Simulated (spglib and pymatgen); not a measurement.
# TbGa5Co structure problem

Space group P4/mmm (No. 123); a = 4.177 Å, b = 4.177 Å, c = 6.778 Å, α = 90.00°, β = 90.00°, γ = 90.00°

```tsv
atom	site	symmetry	x	y	z
Tb	1a	4/mmm	0.0000	0.0000	0.0000
Ga	4i	2mm.	0.0000	0.5000	0.3123
Ga	1c	4/mmm	0.5000	0.5000	0.0000
Co	1b	4/mmm	0.0000	0.0000	0.5000
```

Problem. List the strongest reflections for Cu Kα radiation (λ = 1.54184 Å).

Solution. Simulated powder pattern, Cu Kα, λ = 1.54184 Å (kinematic, ideal powder, no thermal factors, no anomalous dispersion; the 30 strongest lines at most, above 1 %, up to 2θ = 90°):

| 2θ (°) | d (Å) | I/Imax (%) | hkl |
|---|---|---|---|
| 13.06 | 6.778 | 4.4 | (001) |
| 21.27 | 4.177 | 22 | (100) |
| 26.30 | 3.389 | 2.3 | (002) |
| 33.08 | 2.708 | 55 | (111) |
| 34.07 | 2.632 | 14 | (102) |
| 39.90 | 2.259 | 20 | (003) |
| 40.51 | 2.227 | 100 | (112) |
| 43.33 | 2.088 | 56 | (200) |
| 45.44 | 1.996 | 1.0 | (201) |
| 48.75 | 1.868 | 5.0 | (210) |
| 50.88 | 1.795 | 1.9 | (113) |
| 51.39 | 1.778 | 1.5 | (202) |
| 54.12 | 1.695 | 3.7 | (004) |
| 56.23 | 1.636 | 6.5 | (212) |
| 58.81 | 1.570 | 2.8 | (104) |
| 60.35 | 1.534 | 24 | (203) |
| 62.94 | 1.477 | 18 | (220) |
| 63.27 | 1.470 | 8.8 | (114) |
| 71.73 | 1.316 | 6.1 | (204) |
| 72.97 | 1.296 | 11 | (311) |
| 73.54 | 1.288 | 1.4 | (302) |
| 75.79 | 1.255 | 2.7 | (214) |
| 77.17 | 1.236 | 11 | (223) |
| 77.47 | 1.232 | 11 | (115) |
| 77.57 | 1.231 | 28 | (312) |
| 83.44 | 1.158 | 1.0 | (320) |
| 86.06 | 1.130 | 2.7 | (006) |
| 87.65 | 1.113 | 3.6 | (224) |
| 89.38 | 1.096 | 1.8 | (322) |

Structure: Materials Project mp-1025288, relaxed with DFT. By spglib and pymatgen, symprec 0.01 Å.
